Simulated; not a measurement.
A set of related cells and their band gap.

Cell A: HfO2 (P4₂/nmc), 96 atoms in the cell, the relaxed perfect crystal repeated, atoms not moved again, k-point mesh 2×2×2 on the run's own vectors.

Cell B: a supercell of 96 sites of HfO2 (P4₂/nmc) with Ti on a Hf site (6 O at 1.86–2.39 Å); Ti on a Hf site (6 O at 1.86–2.22 Å); Ti on a Hf site (6 O at 1.86–2.34 Å); Ti on a Hf site (6 O at 1.88–2.24 Å); the closest two of these centres are 3.6 Å apart, the farthest 6.1 Å; atoms over 4.5 Å from these centres sit 0.44 Å off their sites on average, so the host itself has distorted; spin state with PBE: run without spin, k-point mesh 2×2×2.
```xyz
96
Lattice="10.1949 0.0000 0.0000 0.0000 10.1949 0.0000 0.0000 0.0000 10.5286" Properties=species:S:1:pos:R:3 pbc="T T T"
Hf     2.7446     5.2014     2.4469
Hf     0.1256     5.1601     0.3030
O      1.4645     6.1543     3.8960
O      1.4438     6.5779     1.2597
O      0.8423     3.4831     4.5708
O      1.0058     4.1013     1.9225
Hf     2.7704     5.1944     7.7129
Hf     0.1577     5.2036     5.5785
O      1.4370     6.1535     9.1625
O      1.5142     6.5920     6.5292
O      0.9026     3.4751     9.8617
O      1.0410     4.0890     7.1804
Hf     5.3738     7.5222     2.7239
Hf     2.7227     7.5149    -0.1704
O      3.5182     8.5700     3.3249
O      3.4726     9.2681     0.6991
O      4.0740     6.1847     3.9846
O      4.0469     6.5763     1.3700
Hf     5.2676     7.6344     8.0021
Hf     2.7650     7.5371     5.0745
O      3.4368     8.5393     8.5875
O      3.4611     9.2421     5.9808
O      4.0213     6.1779     9.2762
O      4.1046     6.5713     6.6271
Hf     2.6739     0.0421     2.5183
Hf     0.1845     0.0746     0.1942
O      1.4077     1.1090     3.8511
O      1.3985     1.4444     1.2277
O      1.0205     8.6483     4.5555
O      0.8556     9.2471     1.9567
Hf     2.6984     0.0492     7.7382
Hf     0.1747     0.0909     5.4333
O      1.4923     1.0931     9.1337
O      1.4394     1.4285     6.4772
O      0.9901     8.6314     9.8481
O      0.8499     9.2700     7.2139
Hf     5.1998     2.4824     2.7356
Hf     2.7382     2.4769    -0.1284
O      3.4347     3.4966     3.3431
O      3.5468     4.1642     0.7147
O      3.9413     1.1249     4.0777
O      3.9136     1.4213     1.4636
Hf     5.2287     2.4645     8.0304
Hf     2.6776     2.5373     5.1218
O      3.4553     3.4637     8.6277
O      3.4991     4.2035     5.9510
O      4.0840     1.0716     9.3991
O      3.9659     1.4369     6.7069
Ti     7.7550     4.9913     2.3723
Hf     5.3552     5.2484     0.1062
O      6.6933     6.1340     3.6753
O      6.6584     6.6614     1.0545
O      6.0005     3.4889     4.4609
O      6.0268     4.1647     1.8246
Hf     7.7034     5.0581     7.7430
Hf     5.3820     5.2248     5.3292
O      6.5790     6.3302     9.0050
O      6.7261     6.5895     6.3073
O      6.1074     3.6201     9.6716
O      5.9610     4.1526     7.0709
Hf     0.1237     7.5517     2.9467
Ti     7.7270     7.7594    10.2522
O      8.4729     8.6004     3.2939
O      8.5267     9.1396     0.6751
O      9.2145     6.6457     4.6381
O      9.1996     6.1027     2.0146
Hf     0.1540     7.5763     8.1987
Ti     7.7524     7.7358     5.0119
O      8.4582     8.5906     8.5773
O      8.5356     9.1569     5.9222
O      9.1237     6.5851     9.8869
O      9.2908     6.1641     7.2346
Hf     7.7305     0.0834     2.4039
Ti     5.1156    -0.0203     0.2449
O      6.4870     1.1059     3.7287
O      6.4207     1.3977     1.0515
O      6.0203     8.5743     4.4789
O      5.9307     9.2912     1.8610
Hf     7.7947     0.1142     7.6872
Hf     5.2189     0.0799     5.3718
O      6.6275     1.2446     8.9248
O      6.5118     1.4478     6.3442
O      5.9233     8.7802     9.7964
O      5.9934     9.2939     7.1269
Hf     0.1677     2.4655     2.8058
Hf     7.7829     2.4159    -0.2209
O      8.5336     3.5832     3.2966
O      8.4906     4.1388     0.6896
O      9.0449     1.1086     4.0478
O      9.0143     1.4408     1.4181
Hf     0.2176     2.4621     8.1012
Hf     7.7826     2.4766     5.0544
O      8.6563     3.5137     8.6309
O      8.5185     4.1400     5.9454
O      9.1149     1.0503     9.3254
O      9.0788     1.4428     6.6849
```

Cell C: a supercell of 96 sites of HfO2 (P4₂/nmc) with Ti on a Hf site (6 O at 1.80–2.24 Å); Ti on a Hf site (6 O at 1.84–2.37 Å); Ti on a Hf site (6 O at 1.88–2.21 Å); Ti on a Hf site (7 O at 1.87–2.51 Å) and more; the closest two of these centres are 3.3 Å apart, the farthest 8.2 Å; spin state with PBE: run without spin, k-point mesh 2×2×2.
```xyz
96
Lattice="10.1949 0.0000 0.0000 0.0000 10.1949 0.0000 0.0000 0.0000 10.5286" Properties=species:S:1:pos:R:3 pbc="T T T"
Ti     2.6869     5.3891     2.3286
Hf     0.1228     5.1547     0.1189
O      1.5674     6.3109     3.3947
O      1.4625     6.5363     0.8471
O      0.8672     3.7231     4.3576
O      1.4485     4.0071     1.6316
Ti     2.3455     5.0697     7.5847
Ti    10.0259     4.7669     5.5292
O      1.2766     6.0444     8.7157
O      1.2174     6.0883     6.0383
O      0.8556     3.5414     9.6177
O      1.1142     3.6454     6.9336
Hf     5.1083     7.9186     2.8679
Hf     2.8209     7.9357     0.0872
O      4.0213     9.4431     3.6692
O      4.0463     9.2821     1.0936
O      3.9178     6.8980     4.4734
O      3.8738     6.7742     1.7121
Hf     5.0723     7.7340     7.8789
Ti     2.4314     7.5373     5.4032
O      3.8032     9.1314     8.9688
O      3.6853     8.8719     6.2926
O      4.1706     6.6942     9.6137
O      3.6716     6.3305     6.9847
Hf     2.7806     0.3968     2.5298
Hf     0.1612     0.0717     0.1089
O      1.3250     1.3265     3.6582
O      1.4792     1.4400     0.9937
O      1.2892     8.6596     4.3885
O      1.5511     9.0944     1.6715
Hf     2.3683    -0.1647     7.7972
Hf    -0.1835    -0.4149     5.4340
O      1.2161     1.0950     8.9049
O      1.1144     1.0054     6.2847
O      1.2529     8.7785     9.5401
O      1.1656     8.6276     6.9432
Hf     5.0946     2.8110     2.8983
Hf     2.6195     2.8693    -0.1026
O      3.8750     4.4215     3.4502
O      3.8256     4.3583     0.7087
O      3.7962     1.6696     4.2172
O      4.0042     1.7089     1.5142
Hf     4.9186     2.6914     7.7534
Hf     2.2200     2.4455     5.3491
O      3.3781     3.9318     8.6330
O      3.6766     3.8174     6.0740
O      3.9578     1.6389     9.4436
O      3.6832     1.2401     6.8304
Hf     7.7132     4.9488     2.6195
Ti     5.2155     5.3447    -0.0847
O      6.3911     6.3584     3.5844
O      6.6188     6.0617     0.8912
O      6.3163     3.8696     4.3285
O      6.4542     3.5822     1.6118
Ti     7.4305     5.0388     8.0106
Hf     4.9748     5.2532     5.2945
O      6.5623     6.4894     8.8337
O      6.1527     6.7973     6.2368
O      6.0306     3.9131     9.5138
O      6.0872     4.3184     6.9809
Hf     0.2823     7.6931     2.5298
Hf     7.6743     7.7203     0.0295
O      8.9809     8.6195     3.6814
O      9.2300     8.7058     0.9720
O      8.8322     5.7503     4.4629
O      9.2205     6.1459     1.8602
Hf    -0.2129     7.4072     8.0026
Hf     7.6395     7.4091     5.0252
O      8.7074     8.7951     8.9078
O      8.9291     8.3009     6.3163
O      9.0594     6.3884     9.6795
O      8.8877     5.8028     7.1027
Hf     7.7151    -0.0213     2.7120
Hf     5.1549     0.2933    -0.1308
O      6.3100     1.2692     3.5987
O      6.7320     0.9837     0.9385
O      6.4230     8.9642     4.3755
O      6.6944     8.6077     1.7634
Ti     7.5088    -0.0598     8.1518
Hf     5.0473     0.1590     5.3299
O      6.4223     1.4002     8.8456
O      6.1719     1.7902     6.1321
O      6.3051     8.9675     9.5926
O      6.1861     9.4184     7.0490
Hf     0.1277     2.6232     2.5493
Hf     7.5157     2.6636    -0.0545
O      8.5960     3.2487     3.4582
O      8.9949     3.7290     0.9813
O      8.6212     0.8342     4.5534
O      9.3085     0.9547     1.8870
Hf    -0.2273     2.3463     8.0361
Ti     7.6100     2.4081     5.0142
O      8.4637     3.6420     8.7829
O      8.8643     3.2552     6.1389
O      8.9717     1.3081     9.7366
O      8.8691     0.7008     7.1830
```

Computed with an electronic-structure code (plane waves, PAW), the program's default PAW set, cutoff 420 eV, 500 eV for r2SCAN. The structures are at rest with PBE, within the held lattices; other levels are single points on them. Neutral cells; Fermi-Dirac smearing of at most 0.05 eV in the solids, energies taken to zero width. The lattices are those relaxed with PBE, so at other levels the solids can be strained, which adds to the spread. Larger cells are relaxed from a start prepared with the learned potential CHGNet till forces fall under 0.03 eV/Å, which some starts already meet. The structures are the rest points that the relaxations reached, not proven lowest. The runs are scalar-relativistic, without spin-orbit coupling. No correction for cell size. A dispersion term ran beside these levels; it doesn't touch the electrons. Gaps are highest filled to lowest empty Kohn-Sham level on the run's k-point mesh, states of defects and surfaces included; edges off the mesh make the true gap smaller, and under 0.08 eV counts as none; a gap is called direct where the least direct separation is within 0.02 eV of it.

Question: What does PBE give for the band gap of each cell (eV)?

Answer: 
```tsv
cell	PBE
A	4.67
B	2.91
C	2.87
```

With PBE the value is lowest for C and highest for A.

Question: And at the other levels?

Answer: 
| cell | r2SCAN |
|---|---|
| A | 5.20 |
| B | 3.26 |
| C | 3.23 |

With r2SCAN the value is lowest for C and highest for A.

The program is a quantum-chemistry and plane-wave code.
